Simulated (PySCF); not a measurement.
Gas-phase reaction: 2 H2BNH2 + 3 N2 = 2 B + 4 N2H2

Method: PySCF energies plus ideal-gas RRHO corrections (1 bar). † marks an energy on the PBE0/def2-TZVP geometry and frequencies; other levels use their own. MP2 and CCSD(T) freeze the core. 6-31G* has spherical d functions here. Open shells (unrestricted): B (multiplicity 2); the rest are closed-shell singlets. Spin-orbit splitting is ignored; it lowers the true energy and changes the entropy of B. B3LYP is the form with VWN-RPA correlation. H2BNH2: computed as isolated molecules; such fragments, hydroxides, amides, oligomers or adducts are transient or little studied in the gas. MP2 isn't extrapolated to the basis-set limit. CCSD(T) isn't extrapolated to the basis-set limit.

```json
[
 {"level": "B3LYP/6-31G*", "ΔH°(298 K), kJ": "2089"},
 {"level": "CCSD(T)/def2-TZVPP†", "ΔH°(298 K), kJ": "2088"},
 {"level": "HF/def2-TZVP†", "ΔH°(298 K), kJ": "?"},
 {"level": "M06-2X/def2-TZVP†", "ΔH°(298 K), kJ": "2153"},
 {"level": "MP2/def2-SVP†", "ΔH°(298 K), kJ": "?"},
 {"level": "MP2/def2-TZVPP†", "ΔH°(298 K), kJ": "2211"},
 {"level": "PBE/def2-SVP", "ΔH°(298 K), kJ": "2078"},
 {"level": "PBE0/def2-QZVP†", "ΔH°(298 K), kJ": "2081"},
 {"level": "r2SCAN/def2-TZVP†", "ΔH°(298 K), kJ": "2115"},
 {"level": "LDA/def2-TZVP†", "ΔH°(298 K), kJ": "?"},
 {"level": "ωB97M-V/def2-TZVP†", "ΔH°(298 K), kJ": "?"}
]
```

Task: Complete the blanks.

Result: 
- HF/def2-TZVP†, ΔH°(298 K), kJ: 2071
- MP2/def2-SVP†, ΔH°(298 K), kJ: 2246
- LDA/def2-TZVP†, ΔH°(298 K), kJ: 2128
- ωB97M-V/def2-TZVP†, ΔH°(298 K), kJ: 2123
